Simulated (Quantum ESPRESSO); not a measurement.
# Quick settings and what they miss: MgZn2 (P1, 6 atoms in the cell)

Self-consistent single point.

```
CELL_PARAMETERS angstrom
      4.40805    -2.40504     0.00000
      4.40805     2.40504     0.00000
     -3.23934     0.00000     4.81765
ATOMIC_POSITIONS crystal
  Mg 0.91669 0.08084 0.74828
  Mg 0.08595 0.91397 0.25636
  Zn 0.74267 0.57938 0.23347
  Zn 0.25183 0.41898 0.76060
  Zn 0.41923 0.25679 0.26898
  Zn 0.58363 0.75005 0.73232
```

Method: PBEsol, GBRV 1.5 ultrasoft (PBESOL) pseudopotentials (plane waves; Quantum ESPRESSO).

Base settings: ecutwfc = 50 Ry; ecutrho = 250 Ry; occupations = smearing; smearing = cold; degauss = 0.019992 Ry; potentials = {Mg: mg_pbesol_v1.4.uspp.F.UPF, Zn: zn_pbesol_v1.uspp.F.UPF}; K_POINTS = automatic 5 5 4 0 0 0; conv_thr = 1e-10 Ry; mixing_beta = 0.4.

Tight run (finer mesh or higher cutoff; not a proven limit): ecutwfc: 50 Ry → 70 Ry; ecutrho: 250 Ry → 350 Ry; conv_thr: 1e-10 Ry → 7.3e-11 Ry; K_POINTS: automatic 5 5 4 0 0 0 → automatic 7 7 6 0 0 0. It gave Fermi level (on the code's own zero) 10.29 eV; pressure -3.33 GPa; largest force (vector length) 0.220 eV/Å.

Quick runs, as changes from the base:
- A: the base itself
- B: K_POINTS: automatic 5 5 4 0 0 0 → automatic 4 4 4 1 1 1
- C: ecutwfc: 50 Ry → 30 Ry; ecutrho: 250 Ry → 150 Ry; degauss: 0.019992 Ry → 0.036749 Ry; K_POINTS: automatic 5 5 4 0 0 0 → automatic 1 1 1 0 0 0
- D: ecutwfc: 50 Ry → 40 Ry; ecutrho: 250 Ry → 200 Ry; smearing: cold → mp; degauss: 0.019992 Ry → 0.036749 Ry; K_POINTS: automatic 5 5 4 0 0 0 → automatic 6 6 6 1 1 1

Energies are extrapolated to zero smearing width, which holds to low order in the width alone (under cold and Methfessel-Paxton smearing the free energy itself is taken).

Dashes: time of C, under 30 s.

The count of work is k-points × plane waves × bands × iterations; it is no time. Core times come from one kind of shared machine and are given to one figure; runs under 30 s give none.

The starting cell comes from a database of computed structures (which also holds hypothetical and non-ambient phases and stackings), without a prior relaxation at this level. Its atoms were displaced at random from the sites of space group no. 15. In the base run, with a pressure of about -3 GPa the cell is away from its equilibrium volume at this level.

| run | energy less tight (meV/atom) | pressure less tight (GPa) | largest miss in a force vector (eV/Å) | count of work / tight | core time / tight (rough) |
|---|---|---|---|---|---|
| A | 7.4 | -0.01 | 0.018 | 0.21 | 0.2 |
| B | 20.5 | -0.14 | 0.086 | 0.11 | 0.1 |
| C | 2826.1 | -30.83 | 0.819 | 0.0019 | – |
| D | 28.0 | 0.45 | 0.030 | 0.27 | 0.3 |

Among the runs at the tight run's level, the energy misses run from 7.4 to 2826.1 meV/atom.

Left out of this page: 2 runs of the series outside the window shown, repeating another row's setting, or not comparable.
